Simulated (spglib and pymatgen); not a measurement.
# BaTe₂F₁₀: one structure

Space group C2/c (No. 15); a = 17.207 Å, b = 4.838 Å, c = 10.199 Å, α = γ = 90.00°, β = 111.79°

```json
[
 {"atom": "Ba", "site": "4e", "symmetry": "2", "x": "0.0000", "y": "0.0384", "z": "0.2500"},
 {"atom": "Te", "site": "8f", "symmetry": "1", "x": "0.1598", "y": "0.5547", "z": "0.0659"},
 {"atom": "F", "site": "8f", "symmetry": "1", "x": "0.2983", "y": "0.2549", "z": "0.2564"},
 {"atom": "F", "site": "8f", "symmetry": "1", "x": "0.1084", "y": "0.2917", "z": "0.1557"},
 {"atom": "F", "site": "8f", "symmetry": "1", "x": "0.4266", "y": "0.0599", "z": "0.1248"},
 {"atom": "F", "site": "8f", "symmetry": "1", "x": "0.1679", "y": "0.0981", "z": "0.4631"},
 {"atom": "F", "site": "8f", "symmetry": "1", "x": "0.0612", "y": "0.2429", "z": "0.5538"}
]
```

Primitive lattice vectors (Å):
```
 8.6037  -2.4188   0.0000
 8.6037   2.4188   0.0000
-3.7864   0.0000   9.4706
```

Question: Compute the reciprocal basis b1, b2, b3 (a_i·b_j = 2π δ_ij).

Answer: rows in 1/Å:
```
 0.3651  -1.2988   0.1460
 0.3651   1.2988   0.1460
 0.0000   0.0000   0.6634
```

Zone volume 0.6293 Å⁻³.

Question: How many irreducible k-points remain of a Γ-centred 7×7×4 mesh, with time reversal?

Answer: 60 of 196.

The structure is the DFT-relaxed one (GGA, GGA+U or r2SCAN) of Materials Project entry mp-29177. Worked out with spglib and pymatgen to 0.01 Å.
